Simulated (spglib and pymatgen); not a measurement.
KTi5Se8 structure problem

```
CELL_PARAMETERS angstrom
      9.50288    -1.82957     0.00000
      9.50288     1.82957     0.00000
     -2.25359     0.00000     8.84627
ATOMIC_POSITIONS crystal
  K  0.50000 0.50000 0.50000
  Ti 0.00000 0.00000 0.00000
  Ti 0.65251 0.65251 0.99043
  Ti 0.34749 0.34749 0.00957
  Ti 0.70929 0.70929 0.35093
  Ti 0.29071 0.29071 0.64907
  Se 0.57362 0.57362 0.17180
  Se 0.42638 0.42638 0.82820
  Se 0.08598 0.08598 0.81651
  Se 0.91402 0.91402 0.18349
  Se 0.16179 0.16179 0.49702
  Se 0.83821 0.83821 0.50298
  Se 0.23942 0.23942 0.15812
  Se 0.76058 0.76058 0.84188
```

Question: Write the same structure as an XYZ file.

Answer: 
```xyz
14
Lattice="9.5029 -1.8296 0.0000 9.5029 1.8296 0.0000 -2.2536 0.0000 8.8463" Properties=species:S:1:pos:R:3 pbc="T T T"
K      8.3761     0.0000     4.4231
Ti     0.0000     0.0000     0.0000
Ti    10.1694     0.0000     8.7616
Ti     6.5827     0.0000     0.0847
Ti    12.6897     0.0000     3.1044
Ti     4.0624     0.0000     5.7418
Se    10.5149     0.0000     1.5198
Se     6.2373     0.0000     7.3265
Se    -0.2060     0.0000     7.2231
Se    16.9581     0.0000     1.6232
Se     1.9549     0.0000     4.3968
Se    14.7973     0.0000     4.4495
Se     4.1940     0.0000     1.3988
Se    12.5582     0.0000     7.4475
```

Structure: Materials Project mp-976257, relaxed with DFT. (spglib and pymatgen; tolerance 0.01 Å.)
